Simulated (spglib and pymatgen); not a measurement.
```
CELL_PARAMETERS angstrom
      7.58388     0.00000     0.00000
      0.00000     7.58388     0.00000
      0.00000     0.00000     4.61946
ATOMIC_POSITIONS crystal
  Sn 0.00000 0.00000 0.00000
  Sn 0.50000 0.50000 0.50000
  I  0.29597 0.29597 0.00000
  I  0.70403 0.70403 0.00000
  I  0.20403 0.79597 0.50000
  I  0.79597 0.20403 0.50000
```

Write the same structure as an XYZ file.


```xyz
6
Lattice="7.5839 0.0000 0.0000 0.0000 7.5839 0.0000 0.0000 0.0000 4.6195" Properties=species:S:1:pos:R:3 pbc="T T T"
Sn     0.0000     0.0000     0.0000
Sn     3.7919     3.7919     2.3097
I      2.2446     2.2446     0.0000
I      5.3393     5.3393     0.0000
I      1.5473     6.0365     2.3097
I      6.0365     1.5473     2.3097
```

The structure is the DFT-relaxed one (GGA, GGA+U or r2SCAN) of Materials Project entry mp-978846. (spglib and pymatgen; tolerance 0.01 Å.)
